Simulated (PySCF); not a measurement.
Gas-phase reaction: In(CH3)3 + 3 C = InH + 2 C3H4 (propyne)

Computed with PySCF and rigid-rotor harmonic-oscillator thermochemistry at 1 bar. † marks an energy on the PBE0/def2-TZVP geometry and frequencies. CCSD(T) freezes the core. Open shells (unrestricted): C (multiplicity 3, electronic degeneracy 9); the rest are closed-shell singlets. Spin-orbit splitting is ignored; it lowers the true energy and changes the entropy of C. B3LYP is the form with VWN-RPA correlation. In: scalar-relativistic def2 core potential, no spin-orbit coupling. Methyl groups turn as free rotors in In(CH3)3. InH: computed as isolated molecules; such fragments, hydroxides, amides, oligomers or adducts are transient or little studied in the gas. CCSD(T) isn't extrapolated to the basis-set limit. The harmonic model lacks anharmonicity and excited electronic states, which grow with temperature; levels with a mode under 35 cm⁻¹ are left out. Soft modes under 120 cm⁻¹ make the harmonic entropy rough for In(CH3)3.

ΔH° and ΔS° at 298 K: B3LYP/def2-TZVP† -1675 kJ, -144 J/K; BLYP/def2-TZVP† -1712 kJ, -144 J/K; CCSD(T)/def2-SVP† -1599 kJ, -144 J/K.

Problem. With the heat capacities included, give log10 K (1 bar) at 500, 1200, 1400, 1800, 2500 K from B3LYP/def2-TZVP†, BLYP/def2-TZVP†, CCSD(T)/def2-SVP†.

Solution. 
| T (K) | B3LYP/def2-TZVP† | BLYP/def2-TZVP† | CCSD(T)/def2-SVP† |
|---|---|---|---|
| 500 | 167.2 | 171.1 | 159.4 |
| 1200 | 64.6 | 66.3 | 61.4 |
| 1400 | 54.1 | 55.5 | 51.3 |
| 1800 | 40.1 | 41.2 | 37.9 |
| 2500 | 26.3 | 27.1 | 24.7 |
